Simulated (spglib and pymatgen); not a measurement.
Space group P1 (No. 1); a = 6.398 Å, b = 7.755 Å, c = 7.830 Å, α = 80.89°, β = 66.20°, γ = 65.81°

```
atom  site  symmetry       x       y       z
----  ----  --------  ------  ------  ------
Cd      1a         1  0.9895  0.0046  0.0089
In      1a         1  0.2117  0.3873  0.2067
In      1a         1  0.3945  0.8157  0.3960
In      1a         1  0.5984  0.1938  0.5902
Te      1a         1  0.9406  0.8784  0.7039
Te      1a         1  0.1318  0.3239  0.8944
Te      1a         1  0.3809  0.6900  0.0813
Te      1a         1  0.7489  0.5083  0.5204
As      1a         1  0.5537  0.0980  0.2982
```

Q: Which lines does a powder of this crystal give with Cu Kα1 radiation (λ = 1.54056 Å)?

A: Simulated powder pattern, Cu Kα1, λ = 1.54056 Å (kinematic, ideal powder, no thermal factors, no anomalous dispersion; the 30 strongest lines at most, above 1 %, up to 2θ = 90°):

| 2θ (°) | d (Å) | I/Imax (%) | hkl |
|---|---|---|---|
| 24.04 | 3.699 | 50 | (-1 0 1) |
| 24.18 | 3.678 | 100 | (1 -1 1)+(112) |
| 24.21 | 3.673 | 50 | (120) |
| 39.70 | 2.269 | 28 | (2 2 -1)+(0 -1 3) |
| 39.84 | 2.261 | 25 | (203) |
| 39.92 | 2.257 | 25 | (013) |
| 39.96 | 2.254 | 25 | (2 -1 0) |
| 40.13 | 2.245 | 24 | (0 -3 1) |
| 40.18 | 2.243 | 25 | (232) |
| 46.89 | 1.936 | 8.0 | (1 1 -3) |
| 46.97 | 1.933 | 8.2 | (310) |
| 47.03 | 1.931 | 7.7 | (104) |
| 47.07 | 1.929 | 7.5 | (1 3 -2) |
| 47.12 | 1.927 | 7.5 | (302) |
| 47.12 | 1.927 | 7.6 | (1 -2 3)+(313) |
| 47.16 | 1.926 | 7.4 | (331) |
| 47.21 | 1.924 | 7.9 | (323) |
| 47.40 | 1.916 | 7.6 | (-1 2 2) |
| 47.57 | 1.910 | 14 | (133)+(1 -3 0) |
| 47.68 | 1.906 | 7.1 | (141) |
| 57.43 | 1.603 | 8.1 | (0 -2 4) |
| 57.58 | 1.599 | 8.2 | (422) |
| 58.34 | 1.580 | 7.3 | (042) |
| 63.39 | 1.466 | 6.0 | (3 -1 4)+(315) |
| 72.01 | 1.310 | 3.9 | (2 1 -4) |
| 72.11 | 1.309 | 4.1 | (4 1 -1)+(3 -2 4) |
| 72.35 | 1.305 | 3.8 | (216) |
| 72.54 | 1.302 | 3.9 | (451)+(345) |
| 72.60 | 1.301 | 7.5 | (435)+(-2 2 3) |
| 72.98 | 1.295 | 7.1 | (245)+(2 -4 1) |

The structure is the DFT-relaxed one (GGA, GGA+U or r2SCAN) of Materials Project entry mp-1226849. By spglib and pymatgen, symprec 0.01 Å.
